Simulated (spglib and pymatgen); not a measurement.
An unreduced description of a crystal follows.

```
KCrF3
1.0
   -5.66311    -7.91655    -2.11391
   -4.20564     2.17294    -3.34456
   -4.64010    -3.13389    -5.62563
Cr F K
2 6 2
Direct
  0.11079   0.22364   0.72711
  0.11079   0.22364   0.22711
  0.65007   0.76292   0.41819
  0.57151   0.68436   0.03603
  0.11079   0.76179   0.41985
  0.11079   0.14191   0.51741
  0.11079   0.68549   0.03437
  0.11079   0.30537   0.93681
  0.61589   0.22874   0.46946
  0.60569   0.21854   0.98476
```

Question: Determine the space group and list the independent atoms.

Answer: Monoclinic, point group 2/m, Pearson symbol mS20; the primitive cell holds 10 atoms. Sites, in one of the equivalent choices of origin:

Space group C2/m (No. 12); a = 7.9372 Å, b = 8.5855 Å, c = 5.7926 Å, α = γ = 90.00°, β = 133.21°

| atom | site | symmetry | x | y | z |
|---|---|---|---|---|---|
| K | 4g | 2 | 0.0000 | 0.2475 | 0.0000 |
| Cr | 2c | 2/m | 0.5000 | 0.5000 | 0.5000 |
| Cr | 2d | 2/m | 0.0000 | 0.5000 | 0.5000 |
| F | 4h | 2 | 0.5000 | 0.2304 | 0.5000 |
| F | 4i | m | 0.2309 | 0.5000 | 0.0382 |
| F | 4i | m | 0.2086 | 0.0000 | 0.4183 |

Coordinates from mp-556365 of the Materials Project (computed, not measured). By spglib and pymatgen, symprec 0.01 Å.
